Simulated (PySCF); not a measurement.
Gas-phase reaction: 4 InH + C₄H₈ (isobutene) = 4 InCH₃

Method: PySCF energies plus ideal-gas RRHO corrections (1 bar). † marks an energy on the PBE0/def2-TZVP geometry and frequencies. MP2 and CCSD(T) freeze the core. All species are closed-shell singlets. In: scalar-relativistic def2 core potential, no spin-orbit coupling. InH, InCH₃: computed as isolated molecules; such fragments, hydroxides, amides, oligomers or adducts are transient or little studied in the gas. MP2 isn't extrapolated to the basis-set limit; its ΔH°(298 K) is -143.9 kJ in def2-SVP and -203.9 kJ in def2-TZVPP. CCSD(T) isn't extrapolated to the basis-set limit. The harmonic model lacks anharmonicity and excited electronic states, which grow with temperature; levels with a mode under 35 cm⁻¹ are left out. Internal rotation in C₄H₈ (isobutene) is treated as a harmonic vibration of one conformer, which makes the entropy rough.

ΔH° and ΔS° at 298 K: CCSD(T)/def2-SVP† -114 kJ, -83 J/K; HF/def2-TZVP† -93 kJ, -83 J/K; MP2/def2-SVP† -144 kJ, -83 J/K.

With the heat capacities included, give log10 K (1 bar) at 600, 1200, 1800, 2000, 2500 K from CCSD(T)/def2-SVP†, HF/def2-TZVP†, MP2/def2-SVP†.


```
T (K)  CCSD(T)/def2-SVP†  HF/def2-TZVP†  MP2/def2-SVP†
-----  -----------------  -------------  -------------
600                  5.6            3.8            8.2
1200                 0.5           -0.3            1.9
1800                -1.2           -1.8           -0.3
2000                -1.6           -2.1           -0.8
2500                -2.3           -2.7           -1.6
```
